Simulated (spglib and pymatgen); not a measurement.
Simulated powder pattern, Co Kα, λ = 1.79026 Å (kinematic, ideal powder, no thermal factors, no anomalous dispersion; the 14 strongest lines at most, above 1 %, up to 2θ = 90°):

| 2θ (°) | I/Imax (%) |
|---|---|
| 25.93 | 20 |
| 42.98 | 70 |
| 50.88 | 100 |
| 53.32 | 13 |
| 62.41 | 1.1 |
| 68.75 | 4.9 |
| 78.77 | 26 |
| 84.60 | 32 |

Problem. To which candidate does the pattern belong?
A) Tb2GaNi2, Immm (No. 71), a = 4.1844 Å, b = 5.3164 Å, c = 8.2109 Å, α = β = γ = 90.00°
B) TbGaAu, C2/m (No. 12), a = 10.4444 Å, b = 4.4594 Å, c = 7.1469 Å, α = γ = 90.00°, β = 131.77°
C) TbNi4Au, F-43m (No. 216), a = b = c = 6.9108 Å, α = β = γ = 90.00°
D) Tb2InNi2, Cmmm (No. 65), a = 3.8605 Å, b = 14.1971 Å, c = 3.7048 Å, α = β = γ = 90.00°

Solution. C, TbNi4Au, F-43m (No. 216), a = b = c = 6.9108 Å, α = β = γ = 90.00°

Other candidates: Tb2GaNi2, DFT-relaxed, Materials Project mp-1207034; TbGaAu, DFT-relaxed, Materials Project mp-1217530; Tb2InNi2, DFT-relaxed, Materials Project mp-1068164.

The structure is the DFT-relaxed one (GGA, GGA+U or r2SCAN) of Materials Project entry mp-1077552. (spglib and pymatgen; tolerance 0.01 Å.)
